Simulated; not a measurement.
Species: C2H2, net charge 0, singlet state. 
Coordinates optimised at B3LYP-D3(BJ)/def2-TZVP:
```xyz
4

C      0.0080     0.0026    -0.4744
C     -0.0137    -0.0045     0.8162
H      0.9085     0.2952    -1.0090
H     -0.8741    -0.2838    -1.0421
```
Charge 0, spin multiplicity 1.

Basis-set convergence of Hartree-Fock and MP2 correlation energies (hartree) with the program. Valence correlation only, unless marked. Spin-orbit coupling is left out. Non-relativistic.

The Hartree-Fock reference is unstable (checked in the largest basis), which strains HF and MP2. 

| basis | functions | E(HF) | E(corr, MP2) |
|---|---|---|---|
| cc-pVDZ | 38 | -76.77333 | -0.22931 |
| cc-pVTZ | 88 | -76.79393 | -0.28203 |
| cc-pVQZ | 170 | -76.79885 | -0.30062 |

Extrapolating the two largest sets (X = 3 and 4) as X^-3: E(corr) = (64·(-0.30062) - 27·(-0.28203))/37 = -0.3142 Eh, an estimate of the basis-set limit. The largest set recovers 95.7 % of it, the smallest 73.0 %.
